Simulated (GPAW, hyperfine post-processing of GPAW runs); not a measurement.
# Reading the 7Li spectrum of LiVOF3

Calculated values: DFT, revPBE+U, plane-wave PAW, GPAW setups, collinear spin, scalar-relativistic (GPAW), contact and point-dipole shifts scaled to 320 K with Θ = 0 K (a pure Curie law); spin-only moments, above the ordering temperature.

```xyz
12
Lattice="5.3634 0.0000 0.0000 0.0000 5.2769 0.0000 -2.6400 0.0000 5.3341" Properties=species:S:1:pos:R:3 pbc="T T T"
V     1.4392    2.8873    0.0150
V     1.2842    0.2488    5.3190
F     4.0744    0.2752    1.9061
F    -2.3604    1.1976    5.2422
F     1.3444    2.5334    1.9307
F     1.3790    5.1718    3.4034
F     5.0838    3.8360    0.0918
F    -1.3510    2.9136    3.4279
O     0.2687    1.5861    5.0525
O     2.4547    4.2245    0.2816
Li    2.6691    4.0280    2.5291
Li    0.0543    1.3896    2.8050
```

7Li MAS at 11.7 T (193.6 MHz), 20 kHz, 320 K; contact and dipolar shift alone, no orbital or quadrupolar part; lines under 1.5 % of the strongest are left out. NMR lines, with heights relative to the strongest:

```tsv
position (ppm)	intensity
-183.8	2.9
-80.5	35
22.8	100
126.1	20
229.4	9.2
```

Q: Find the isotropic shifts among the lines and assign them to the Li sites.

Sidebands are spaced by 103 ppm (the spinning rate over the resonance of 193.6 MHz). An isotropic line need not be the tallest: it is the area-weighted centre of its own family of sidebands, and the one that stays put when the rate is changed. Isotropic shifts: 23 ppm for atom 11 and the 1 atom equivalent to it (4 V through links of 97 to 103° (4) and 121 to 126° (2)), reduced anisotropy 193 ppm.

Wall times in the study that this comes from, which may hold more runs than are used here (GPAW, LiVOF3, 12 atoms), all on 4 MPI ranks of Arm Neoverse V1, shared host:

| run | level | k-mesh | cutoff | runs | wall time |
| --- | --- | --- | --- | --- | --- |
| SCF | revPBE+U, spin-polarised | 4×4×4 | 500 eV | 5 | 2.9 to 5.4 min each |
| relaxation | revPBE+U, spin-polarised | 4×3×3 | 500 eV | 1 | 9.5 min |
| SCF | LDA+U, spin-polarised | 4×4×4 | 500 eV | 1 | 3.6 min |
| SCF | revPBE+U, spin-polarised | 4×4×4 | 650 eV | 1 | 6.2 min |

[Logs are printed without paths, hosts, clocks, repeated set-up lines and the standing remarks that a program may print on its own settings, such as how far it seeks lower states.]

[Hosts, paths, dates, database ids (printed as entryN), source tags and the programs' standing remarks are cut or masked in the printed files.]
